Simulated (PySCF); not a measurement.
Gas-phase reaction: 2 ZrO2 + 3 Cl2 → 2 ZrOCl2 + 2 ClO

Method: PySCF energies (xtb for GFN2) plus ideal-gas RRHO corrections (1 bar). S°(298 K) at PBE0/def2-TZVP differs from the NASA 1993 table for ZrO2 (-6 J/mol/K); whether the harmonic model or the table's entry is off was not settled. † marks an energy on the PBE0/def2-TZVP geometry and frequencies; other levels use their own. Open shells (unrestricted): ClO (multiplicity 2, electronic degeneracy 4); the rest are closed-shell singlets. GFN2 has no spin-polarisation term. Spin-orbit splitting is ignored; it lowers the true energy and changes the entropy of ClO. Zr: scalar-relativistic def2 core potential, no spin-orbit coupling. ZrOCl2: computed as isolated molecules; such fragments, hydroxides, amides, oligomers or adducts are transient or little studied in the gas. The harmonic model lacks anharmonicity and excited electronic states, which grow with temperature; levels with a mode under 35 cm⁻¹ are left out. Soft modes under 120 cm⁻¹ make the harmonic entropy rough for ZrOCl2.

ΔH° and ΔS° at 298 K: BLYP/def2-TZVP† -432 kJ, -69 J/K; GFN2-xTB -590 kJ, -88 J/K; M06-2X/def2-TZVP† -496 kJ, -69 J/K; PBE/def2-SVP -468 kJ, -73 J/K; PBE/def2-TZVP† -432 kJ, -69 J/K.

Question: With the heat capacities included, give log10 K (1 bar) at 600, 800, 1200, 1600, 2000 K from BLYP/def2-TZVP†, GFN2-xTB, M06-2X/def2-TZVP†, PBE/def2-SVP, PBE/def2-TZVP†.

Answer: 
| T (K) | BLYP/def2-TZVP† | GFN2-xTB | M06-2X/def2-TZVP† | PBE/def2-SVP | PBE/def2-TZVP† |
|---|---|---|---|---|---|
| 600 | 34.2 | 46.9 | 39.7 | 37.0 | 34.2 |
| 800 | 24.9 | 34.1 | 29.0 | 27.0 | 24.9 |
| 1200 | 15.7 | 21.4 | 18.5 | 17.0 | 15.7 |
| 1600 | 11.1 | 15.2 | 13.2 | 12.1 | 11.2 |
| 2000 | 8.5 | 11.4 | 10.1 | 9.1 | 8.5 |
